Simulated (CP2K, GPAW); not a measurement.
A CP2K input for a self-consistent single point of Na3PS4 (P1, 8 atoms in the cell) (DFT LDA (Pade form), GPW, DZVP-MOLOPT-SR-GTH basis, GTH-PADE potentials (GTH_POTENTIALS)):

```
&GLOBAL
  PROJECT na3ps4
  RUN_TYPE ENERGY_FORCE
  PRINT_LEVEL MEDIUM
&END GLOBAL
&FORCE_EVAL
  METHOD Quickstep
  STRESS_TENSOR ANALYTICAL
  &DFT
    BASIS_SET_FILE_NAME BASIS_MOLOPT
    POTENTIAL_FILE_NAME GTH_POTENTIALS
    &QS
      METHOD GPW
      EPS_DEFAULT 1E-11
    &END QS
    &MGRID
      CUTOFF 950
      REL_CUTOFF 40
      NGRIDS 5
    &END MGRID
    &SCF
      SCF_GUESS ATOMIC
      EPS_SCF 1E-7
      MAX_SCF 100
      ADDED_MOS 10
      &DIAGONALIZATION
        ALGORITHM STANDARD
      &END DIAGONALIZATION
      &MIXING
        METHOD BROYDEN_MIXING
        ALPHA 0.2
        NBUFFER 8
        BETA 1.5
      &END MIXING
    &END SCF
    &KPOINTS
      SCHEME MONKHORST-PACK 3 3 3
    &END KPOINTS
    &XC
      &XC_FUNCTIONAL PADE
      &END XC_FUNCTIONAL
    &END XC
    &PRINT
      &MO
        EIGENVALUES T
        OCCUPATION_NUMBERS T
        NDIGITS 8
        FILENAME mo
        &EACH
          QS_SCF 0
        &END EACH
        ADD_LAST NUMERIC
      &END MO
      &MULLIKEN ON
      &END MULLIKEN
    &END PRINT
  &END DFT
  &SUBSYS
    &CELL
      A 6.01599300 0.00000000 0.00000000
      B -2.00533100 5.67193200 0.00000000
      C -2.00533100 -2.83596600 4.91203700
      PERIODIC XYZ
    &END CELL
    &COORD
      SCALED
      Na      -0.01390100     0.48814300     0.50804100
      Na       0.49794300     0.00763500     0.50635800
      Na       0.50050300     0.51107800    -0.00481300
      P        0.01069400     0.00473800     0.01482900
      S        0.35111300     0.00397700     0.00124900
      S       -0.01536600    -0.01715400     0.33085200
      S        0.01113200     0.34582600    -0.01537900
      S        0.65788100     0.65575800     0.65886300
    &END COORD
    &KIND Na
      BASIS_SET DZVP-MOLOPT-SR-GTH-q9
      POTENTIAL GTH-PADE-q9
    &END KIND
    &KIND P
      BASIS_SET DZVP-MOLOPT-SR-GTH-q5
      POTENTIAL GTH-PADE-q5
    &END KIND
    &KIND S
      BASIS_SET DZVP-MOLOPT-SR-GTH-q6
      POTENTIAL GTH-PADE-q6
    &END KIND
  &END SUBSYS
  &PRINT
    &FORCES ON
    &END FORCES
    &STRESS_TENSOR ON
    &END STRESS_TENSOR
  &END PRINT
&END FORCE_EVAL
```

### Question
Write the same calculation as an input for GPAW.

### Answer
This is the input that was run; spellings and numerical settings could be chosen otherwise.

```python
from ase import Atoms
from ase.units import GPa
from gpaw import GPAW, PW

atoms = Atoms(['Na', 'Na', 'Na', 'P', 'S', 'S', 'S', 'S'],
              cell=[[-3.473335, 3.473335, 3.473335],
                    [3.473335, -3.473335, 3.473335],
                    [3.473335, 3.473335, -3.473335]],
              scaled_positions=[[-0.013901, 0.488143, 0.508041],
                                [0.497943, 0.007635, 0.506358],
                                [0.500503, 0.511078, -0.004813],
                                [0.010694, 0.004738, 0.014829],
                                [0.351113, 0.003977, 0.001249],
                                [-0.015366, -0.017154, 0.330852],
                                [0.011132, 0.345826, -0.015379],
                                [0.657881, 0.655758, 0.658863]],
              pbc=True)

calc = GPAW(mode=PW(850),
            xc='LDA',
            kpts=(3, 3, 3),
            occupations={'name': 'fixed-uniform'},
            nbands=-4,
            convergence={'density': 1e-05, 'energy': 1e-05, 'bands': -2},
            symmetry={'symmorphic': False, 'tolerance': 0.0005},
            maxiter=150,
            txt='-')

atoms.calc = calc

energy = atoms.get_potential_energy()
print('Energy (eV):', round(energy, 6))
forces = atoms.get_forces()
print('Forces (eV/Ang):')
print(forces.round(5))
stress = atoms.get_stress()
print('Stress (GPa, Voigt):', (stress / GPa).round(4))
```

Basis, cutoffs, solver keys and any potentials are the target program's own. This input uses DFT LDA (Perdew-Wang 92), plane waves, GPAW PAW datasets LDA (gpaw-data 1.0.1). LDA parametrisations can differ slightly between programs.

The starting cell comes from a database of computed structures (which also holds hypothetical and non-ambient phases and stackings), without a prior relaxation at this level. Its atoms were displaced at random from the sites of space group no. 217.
